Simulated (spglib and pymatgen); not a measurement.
HoBe13: a form to analyse

The cell below is in an arbitrary setting: basis, origin, orientation and order of atoms are not standard.

```
HoBe13
1.0
    8.48041    -2.09728     8.90472
    2.30196     0.92022     6.76196
    2.19956    -4.60229    11.38379
Be Ho
26 2
Direct
  0.61474   0.17743   0.67489
  0.88712   0.67743   0.40251
  0.76218   0.50749   0.82233
  0.03456   0.52999   0.90251
  0.38712   0.75761   0.32233
  0.76218   0.38255   0.17489
  0.11474   0.44981   0.17489
  0.61474   0.65493   0.32233
  0.38712   0.94981   0.90251
  0.82465   0.09246   0.11242
  0.26218   0.30237   0.67489
  0.11474   0.92731   0.04995
  0.88712   0.61017   0.82233
  0.03456   0.11017   0.67489
  0.61474   0.07475   0.54995
  0.53456   0.73511   0.04995
  0.26218   0.23511   0.32233
  0.53456   0.15493   0.40251
  0.53456   0.25761   0.17489
  0.32465   0.59246   0.61242
  0.76218   0.57475   0.40251
  0.11474   0.02999   0.82233
  0.38712   0.88255   0.54995
  0.26218   0.42731   0.90251
  0.03456   0.00749   0.54995
  0.88712   0.80237   0.04995
  0.07465   0.84246   0.36242
  0.57465   0.34246   0.86242
```

Determine the space group and list the independent atoms.

Cubic, point group m-3m, Pearson symbol cF112; the primitive cell holds 28 atoms. Sites, in one of the equivalent choices of origin:

Space group Fm-3c (No. 226); a = 10.185 Å, b = 10.185 Å, c = 10.185 Å, α = 90.00°, β = 90.00°, γ = 90.00°

| atom | site | symmetry | x | y | z |
|---|---|---|---|---|---|
| Ho | 8a | 432 | 0.2500 | 0.2500 | 0.2500 |
| Be | 8b | m-3. | 0.0000 | 0.0000 | 0.0000 |
| Be | 96i | m.. | 0.0000 | 0.1138 | 0.1763 |

Structure: Materials Project mp-1193889, relaxed with DFT. By spglib and pymatgen, symprec 0.01 Å.
